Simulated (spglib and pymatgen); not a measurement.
The cell below is in an arbitrary setting: basis, origin, orientation and order of atoms are not standard.

```yaml
crystal:
  lattice:
    - [-13.88922, 0.44950, -6.89225]
    - [6.35328, 4.32308, 9.70084]
    - [-7.11731, 7.43335, -0.58952]
  atoms:
    - { symbol: Br, position: [0.77225, 0.13144, 0.83136] }
    - { symbol: Br, position: [0.07991, 0.93910, 0.33136] }
    - { symbol: Br, position: [0.29755, 0.67209, 0.84671] }
    - { symbol: Br, position: [0.34811, 0.93910, 0.56316] }
    - { symbol: Br, position: [0.52391, 0.39845, 0.34671] }
    - { symbol: Br, position: [0.82281, 0.39845, 0.54781] }
    - { symbol: Br, position: [0.59645, 0.67209, 0.04781] }
    - { symbol: Br, position: [0.04045, 0.13144, 0.06316] }
    - { symbol: H, position: [0.62547, 0.97921, 0.32591] }
    - { symbol: H, position: [0.66066, 0.25787, 0.06938] }
    - { symbol: H, position: [0.71546, 0.81267, 0.56938] }
    - { symbol: H, position: [0.49489, 0.09133, 0.06861] }
    - { symbol: H, position: [0.40490, 0.25787, 0.82514] }
    - { symbol: H, position: [0.23759, 0.09133, 0.82591] }
    - { symbol: H, position: [0.88277, 0.97921, 0.56861] }
    - { symbol: H, position: [0.45970, 0.81267, 0.32514] }
    - { symbol: O, position: [0.59458, 0.89614, 0.27373] }
    - { symbol: O, position: [0.74752, 0.89614, 0.62079] }
    - { symbol: O, position: [0.52578, 0.17440, 0.12079] }
    - { symbol: O, position: [0.37284, 0.17440, 0.77373] }
    - { symbol: Sr, position: [0.88592, 0.67227, 0.75852] }
    - { symbol: Sr, position: [0.00844, 0.67227, 0.13600] }
    - { symbol: Sr, position: [0.11192, 0.39827, 0.25852] }
    - { symbol: Sr, position: [0.23444, 0.39827, 0.63600] }
```

Q: Determine the space group and list the independent atoms.

A: Orthorhombic, point group mmm, Pearson symbol oP24; the primitive cell holds 24 atoms. Sites, in one of the equivalent choices of origin:

Space group Pnma (No. 62); a = 11.591 Å, b = 4.336 Å, c = 9.352 Å, α = 90.00°, β = 90.00°, γ = 90.00°

```tsv
atom	site	symmetry	x	y	z
Sr	4c	.m.	0.1887	0.2500	0.1130
H	4c	.m.	0.1213	0.2500	0.6939
H	4c	.m.	0.1221	0.2500	0.5274
Br	4c	.m.	0.3994	0.2500	0.3868
Br	4c	.m.	0.1159	0.7500	0.3462
O	4c	.m.	0.1735	0.2500	0.6109
```

Coordinates from mp-643356 of the Materials Project (computed, not measured). (spglib and pymatgen; tolerance 0.01 Å.)
